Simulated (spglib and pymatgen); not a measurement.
HoCo3B2: one structure

```yaml
crystal:
  lattice:
    - [4.96666, 0.00000, 0.00000]
    - [-2.48333, 4.30125, 0.00000]
    - [0.00000, 0.00000, 2.96886]
  atoms:
    - { symbol: Ho, position: [0.00000, 0.00000, 0.00000] }
    - { symbol: Co, position: [0.50000, 0.00000, 0.50000] }
    - { symbol: Co, position: [0.50000, 0.50000, 0.50000] }
    - { symbol: Co, position: [0.00000, 0.50000, 0.50000] }
    - { symbol: B, position: [0.66667, 0.33333, 0.00000] }
    - { symbol: B, position: [0.33333, 0.66667, 0.00000] }
```

**Question.** Compute the reciprocal basis b1, b2, b3 (a_i·b_j = 2π δ_ij).

**Answer.** rows in 1/Å:
```
1.2651  0.7304  0.0000
0.0000  1.4608  0.0000
0.0000  0.0000  2.1164
```

Zone volume 3.911 Å⁻³.

**Question.** How many irreducible k-points remain of a Γ-centred 12×12×12 mesh, with time reversal?

**Answer.** 133 of 1728.

The structure is the DFT-relaxed one (GGA, GGA+U or r2SCAN) of Materials Project entry mp-5313. By spglib and pymatgen, symprec 0.01 Å.
